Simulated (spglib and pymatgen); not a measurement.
Space group P6₃ (No. 173); a = 9.8478 Å, b = 9.8478 Å, c = 6.1485 Å, α = 90.00°, β = 90.00°, γ = 120.00°

| atom | site | symmetry | x | y | z |
|---|---|---|---|---|---|
| Sm | 6c | 1 | 0.1498 | 0.3743 | 0.3203 |
| Ga | 2b | 3.. | 0.6667 | 0.3333 | 0.3956 |
| Fe | 2a | 3.. | 0.0000 | 0.0000 | 0.0100 |
| S | 6c | 1 | 0.0915 | 0.5724 | 0.0499 |
| S | 2b | 3.. | 0.6667 | 0.3333 | 0.0292 |
| S | 6c | 1 | 0.2334 | 0.1365 | 0.2438 |

Problem. Generate every atomic position in the conventional cell.

Solution. 24 atoms, in fractional coordinates:

```
atom       x       y       z
----  ------  ------  ------
Sm    0.1498  0.3743  0.3203
Sm    0.2245  0.8502  0.3203
Sm    0.3743  0.2245  0.8203
Sm    0.6257  0.7755  0.3203
Sm    0.7755  0.1498  0.8203
Sm    0.8502  0.6257  0.8203
Ga    0.3333  0.6667  0.8956
Ga    0.6667  0.3333  0.3956
Fe    0.0000  0.0000  0.0100
Fe    0.0000  0.0000  0.5100
S     0.0915  0.5724  0.0499
S     0.4276  0.5191  0.0499
S     0.4809  0.9085  0.0499
S     0.5191  0.0915  0.5499
S     0.5724  0.4809  0.5499
S     0.9085  0.4276  0.5499
S     0.3333  0.6667  0.5292
S     0.6667  0.3333  0.0292
S     0.0969  0.2334  0.7438
S     0.1365  0.9031  0.7438
S     0.2334  0.1365  0.2438
S     0.7666  0.8635  0.7438
S     0.8635  0.0969  0.2438
S     0.9031  0.7666  0.2438
```

Structure: Materials Project mp-1191750, relaxed with DFT. (spglib and pymatgen; tolerance 0.01 Å.)
